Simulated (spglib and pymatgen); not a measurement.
```
CELL_PARAMETERS angstrom
      2.94206     0.00000     0.00000
      0.00000     1.47930    10.06449
      0.00000    -1.47930    10.06449
ATOMIC_POSITIONS crystal
  Cr 0.00000 0.99950 0.99950
  Cr 0.00000 0.61590 0.61590
  Ni 0.00000 0.38190 0.38190
  Ni 0.50000 0.80540 0.80540
  Ni 0.50000 0.19820 0.19820
  B  0.50000 0.54210 0.54210
  B  0.50000 0.45630 0.45630
  B  0.00000 0.72470 0.72470
  B  0.00000 0.27530 0.27530
  B  0.50000 0.91090 0.91090
  B  0.50000 0.08990 0.08990
```

**Question.** Compute the reciprocal basis b1, b2, b3 (a_i·b_j = 2π δ_ij).

**Answer.** rows in 1/Å:
```
 2.1356   0.0000   0.0000
 0.0000   2.1237   0.3121
 0.0000  -2.1237   0.3121
```

Zone volume 2.831 Å⁻³.

**Question.** How many irreducible k-points remain of a Γ-centred 16×16×16 mesh, with time reversal?

**Answer.** 657 of 4096.

The structure is the DFT-relaxed one (GGA, GGA+U or r2SCAN) of Materials Project entry mp-1226092. (spglib and pymatgen; tolerance 0.01 Å.)
